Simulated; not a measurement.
Band structure of LuIn (P4/mmm, 2 atoms in the cell).

```
CELL_PARAMETERS angstrom
      3.45359     0.00000     0.00000
      0.00000     3.45359     0.00000
      0.00000     0.00000     4.17706
ATOMIC_POSITIONS crystal
  Lu 0.00000 0.00000 0.00000
  In 0.50000 0.50000 0.50000
```

Computed with PBEsol, PAW files made with PBE (plane waves).

Settings: kpoints.mp_grid.grid = 13 13 11; hamiltonian.xc = pbesol; hamiltonian.pseudopotentials = {kind: paw} (the program's default PAW files); scf.occupations.method = gaussian; scf.occupations.width = 0.05 eV; kpoints.band_path.npoints = 8.

The starting cell comes from a database of computed structures (which also holds hypothetical and non-ambient phases and stackings), without a prior relaxation at this level. Its lattice was rescaled by a random factor within 2.5 % of one. Spin-orbit coupling is off.

Levels in eV from the Fermi level, bands 16 to 22:
```
point     16     17     18     19     20    21    22
-----  -----  -----  -----  -----  -----  ----  ----
Γ      -5.29  -5.29  -0.66  -0.08   0.89  3.93  3.93
X      -5.26  -5.17  -4.61  -0.62   0.34  1.93  4.09
M      -5.27  -4.36  -1.24  -1.24  -0.07  1.66  1.66
Z      -5.28  -5.28  -5.19   0.05   1.77  1.77  3.03
R      -5.29  -5.26  -2.24  -1.47  -1.15  2.88  3.52
A      -5.27  -2.41  -2.40  -2.40  -1.91  3.52  3.79
```

Bands cross the Fermi level along this path, so the cell is metallic at this level.

Keys are those of the program.
